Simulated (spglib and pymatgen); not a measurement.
Film: BaNd2CoO5, Immm (No. 71), a = 3.8093 Å, b = 5.9690 Å, c = 11.8591 Å, α = β = γ = 90.00°.

Substrate: MgO, Fm-3m (No. 225), a = b = c = 4.1940 Å, α = β = γ = 90.00°; face (111).

Question: How well do low-index faces of BaNd2CoO5 match MgO (111)? Give a small common cell within about 3 % in length and 1 % in angle.

Answer: One answer among several that fit: lattice matching after Zur and McGill, cells up to 250 Å², about 3 % in length and 1 % in angle, strain as put on the film; geometry alone, chemistry at the interface ignored.

```
film face  film meshes  substrate meshes  area (Å²)  side 1 (Å)  side 2 (Å)  angle (°)  strain 1 (%)  strain 2 (%)
---------  -----------  ----------------  ---------  ----------  ----------  ---------  ------------  ------------
(100)                3                28      213.3        5.93       35.96       90.0          -0.6          +1.1
(010)                4                24      182.8       11.86       15.41       90.0          +0.0          +1.1
(001)                4                12       91.4        5.93       15.41       90.0          -0.6          +1.1
(110)             none                 –          –           –           –          –             –             –
```

MgO: Structure: Materials Project mp-1265, relaxed with DFT.

The structure is the DFT-relaxed one (GGA, GGA+U or r2SCAN) of Materials Project entry mp-19118. Worked out with spglib and pymatgen to 0.01 Å.
